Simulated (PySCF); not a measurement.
Gas-phase reaction: 2 i-Si4H10 + C3H8 ⇌ 3 CH3SiH3 + 5 SiH2

Computed with PySCF and rigid-rotor harmonic-oscillator thermochemistry at 1 bar. † marks an energy on the PBE0/def2-TZVP geometry and frequencies; other levels use their own. MP2 freezes the core. 6-31G* has spherical d functions here. All species are closed-shell singlets. B3LYP is the form with VWN-RPA correlation. MP2 isn't extrapolated to the basis-set limit; its ΔH°(298 K) is 1112.2 kJ in def2-SVP and 1122.7 kJ in def2-TZVPP. The harmonic model lacks anharmonicity and excited electronic states, which grow with temperature; levels with a mode under 35 cm⁻¹ are left out. Internal rotation in i-Si4H10, C3H8, CH3SiH3 is treated as a harmonic vibration of one conformer, which makes the entropy rough.

```tsv
level	ΔE electronic, kJ	ΔH°(298 K), kJ	ΔS°(298 K), J/K	ΔG°(1600 K), kJ
B3LYP/def2-TZVP†	1059	999	717	-84
HF/6-31G*	1009	944	725	-158
M06-2X/def2-TZVP†	1108	1048	717	-34
MP2/def2-SVP†	1172	1112	717	30
MP2/def2-TZVPP†	1183	1123	717	40
PBE/def2-TZVP†	1188	1128	717	46
ωB97M-V/def2-TZVP†	1096	1036	717	-46
ωB97X-V/def2-TZVP†	1201	1141	717	59
```
ΔH° is lowest at HF/6-31G* and highest at ωB97X-V/def2-TZVP†. No reference value is set beside these.
